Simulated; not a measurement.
Input (r2SCAN/def2-TZVPD):

Input for the program:
```yaml
crystal:
  periodic: [false, false, false]
  atoms:
    - {symbol: C, position_ang: [1.61867528, 0.01151370, -0.05790463]}
    - {symbol: C, position_ang: [0.15210933, 0.08235962, 0.04169663]}
    - {symbol: C, position_ang: [-0.93394338, 0.66228183, 0.42136136]}
    - {symbol: C, position_ang: [-1.12049636, -0.63362996, -0.32277600]}
    - {symbol: H, position_ang: [1.98897337, -0.90367361, 0.41198806]}
    - {symbol: H, position_ang: [1.92841166, -0.02334365, -1.10591988]}
    - {symbol: H, position_ang: [2.09549333, 0.86826272, 0.41995368]}
    - {symbol: H, position_ang: [-1.43204361, 1.47774204, 0.91417112]}
    - {symbol: H, position_ang: [-1.40800904, -1.53412646, 0.22085169]}
    - {symbol: H, position_ang: [-1.47089492, -0.62001220, -1.35530879]}
basis:
  gaussian:
    orbitals: def2-TZVPD
hamiltonian:
  xc: {name: r2SCAN}
total_charge: 1
magnetization: {spin_polarized: true, initial_magnetization: 1}
```

Output:

```
Functional definition: r2SCAN
integrals: 0.09 GiB planned
1002 factors; their error is unknown
mean field: 1.10 GiB planned
mean field evaluation 1: about -4219.5832 eV, gradient 5.4e1 eV
mean field evaluation 2: about -4214.7181 eV, gradient 6.0e1 eV
mean field evaluation 4: about -4233.1792 eV, gradient 5.3e0 eV
mean field evaluation 8: about -4233.3134 eV, gradient 1.5e-1 eV
mean field evaluation 16: about -4233.2635 eV, gradient 8.8e-3 eV
mean field evaluation 32: about -4232.1502 eV, gradient 1.2e0 eV
mean field -4233.26345603 eV, -155.5695626001 hartree, gradient 5.6e-5 eV, S^2 0.755207; 3 other end points of the search recorded, 0 dependent functions left out
reference -4233.26346946 eV, -155.5695630938 hartree; 15, 14 occupied and 187, 188 virtual orbitals, 1002 factors
Total energy: -4233.26346946 eV, -155.5695630938 hartree
```

This state (charge 1, doublet) is run at the relaxed geometry of the species with charge 0 and multiplicity 1.
